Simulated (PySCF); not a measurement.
Gas-phase reaction: 4 CCl3 + C2H6 → 6 CHCl2

Method: PySCF energies plus ideal-gas RRHO corrections (1 bar). † marks an energy on the PBE0/def2-TZVP geometry and frequencies; other levels use their own. MP2 freezes the core. 6-31G* has spherical d functions here. Open shells (unrestricted): CCl3 (multiplicity 2), CHCl2 (multiplicity 2); the rest are closed-shell singlets. CHCl2: computed as isolated molecules; such fragments, hydroxides, amides, oligomers or adducts are transient or little studied in the gas. MP2 isn't extrapolated to the basis-set limit.

```tsv
level	ΔH°(298 K), kJ
BLYP/def2-TZVP†	281
HF/6-31G*	…
M06-2X/def2-TZVP†	…
MP2/def2-SVP†	369
PBE0/def2-QZVP†	…
r2SCAN/def2-TZVP†	296
LDA/def2-TZVP†	…
ωB97M-V/def2-TZVP†	327
```

Problem. Fill in the missing entries.

Solution. 
- HF/6-31G*, ΔH°(298 K), kJ: 172
- M06-2X/def2-TZVP†, ΔH°(298 K), kJ: 326
- PBE0/def2-QZVP†, ΔH°(298 K), kJ: 300
- LDA/def2-TZVP†, ΔH°(298 K), kJ: 388
